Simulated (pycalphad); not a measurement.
All values are pycalphad results on the COST 507 light-alloy database (1999) (1 atm), not direct measurements. The data set is of 1999 and partly superseded.

Molar enthalpy of Al-41.05Cu (at.%) in equilibrium (SER reference):

| T (K) | H (kJ/mol) | phases |
|---|---|---|
| 2050 | 49.28 | liquid |
| 1970 | 46.79 | liquid |
| 1890 | 44.29 | liquid |
| 1810 | 41.80 | liquid |
| 1730 | 39.31 | liquid |
| 1650 | 36.82 | liquid |
| 1570 | 34.32 | liquid |
| 1490 | 31.83 | liquid |
| 1410 | 29.34 | liquid |
| 1330 | 26.84 | liquid |
| 1250 | 24.37 | liquid |
| 1170 | 21.92 | liquid |
| 1090 | 19.49 | liquid |
| 1050 | 18.28 | liquid |
| 1010 | 17.07 | liquid |
| 930 | 11.72 | liquid + ALCU_EPSILON |
| 850 | -2.58 | ALCU_THETA + ALCU_ETA |
| 810 | -3.84 | ALCU_THETA + ALCU_ETA |
| 770 | -5.07 | ALCU_THETA + ALCU_ETA |
| 690 | -7.44 | ALCU_THETA + ALCU_ETA |
| 610 | -9.71 | ALCU_THETA + ALCU_ETA |
| 530 | -11.90 | ALCU_THETA + ALCU_ETA |

Cooling from 1010 K to 850 K, across the freezing range, releases 19.7 kJ/mol, or 468 J/g. The slope is 30 J/(mol K) in the liquid and 32 J/(mol K) just below the solidus, where it includes any heat of precipitation. Liquidus 995 K, solidus 869 K. Changes were sought between steps of 40 K, so a narrower field can be missed.

Database names, with the compositions (at.%) that they take in these runs: ALCU_EPSILON: Cu 54 Al 45; ALCU_ETA: Cu 50 Al 49; ALCU_THETA: Al 67 Cu 33.
